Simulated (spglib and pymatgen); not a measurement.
Simulated powder pattern, Fe Kα, λ = 1.93735 Å (kinematic, ideal powder, no thermal factors, no anomalous dispersion; the 14 strongest lines at most, above 1 %, up to 2θ = 90°):

```
2θ (°)  I/Imax (%)
------  ----------
22.50          5.7
26.03          3.6
37.15          100
43.86          3.3
53.54           28
58.79          1.5
60.48          1.5
66.97           39
71.63          1.3
79.14           18
83.55          1.4
```

Problem. Pick the candidate that matches the pattern.
A) Ba3In(BO3)3, R-3, hexagonal axes (No. 148), a = b = 12.8232 Å, c = 9.4288 Å, α = β = 90.00°, γ = 120.00°
B) Ba2InBiO6, Fm-3m (No. 225), a = b = c = 8.6019 Å, α = β = γ = 90.00°
C) Ba2ZrInO6, Fm-3m (No. 225), a = b = c = 8.5626 Å, α = β = γ = 90.00°

Solution. B, Ba2InBiO6, Fm-3m (No. 225), a = b = c = 8.6019 Å, α = β = γ = 90.00°

Other candidates: Ba3In(BO3)3, DFT-relaxed, Materials Project mp-866313; Ba2ZrInO6, DFT-relaxed, Materials Project mp-1228073.

Coordinates from mp-1228393 of the Materials Project (computed, not measured). (spglib and pymatgen; tolerance 0.01 Å.)
